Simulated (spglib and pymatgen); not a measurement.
TcRu3 in P6₃/mmc

Space group P6₃/mmc (No. 194); a = 5.4394 Å, b = 5.4394 Å, c = 4.2770 Å, α = 90.00°, β = 90.00°, γ = 120.00°

```tsv
atom	site	symmetry	x	y	z
Tc	2d	-6m2	0.6667	0.3333	0.2500
Ru	6h	mm2	0.1675	0.3350	0.2500
```

Q: Do the factor-group analysis of the Γ-point phonons.

A: Point group 6/mmm, 8 atoms in the primitive cell, 24 modes. Γ = A1g + A2g + 2B1g + E1g + 3E2g + 2A2u + B1u + B2u + 3E1u + E2u. Acoustic: A2u + E1u. IR active: A2u + 2E1u. Raman active: A1g + E1g + 3E2g. Silent: A2g + 2B1g + B1u + B2u + E2u. (Labels as in phonopy's character tables, standard setting.)

Coordinates from mp-867356 of the Materials Project (computed, not measured). Worked out with spglib and pymatgen to 0.01 Å.
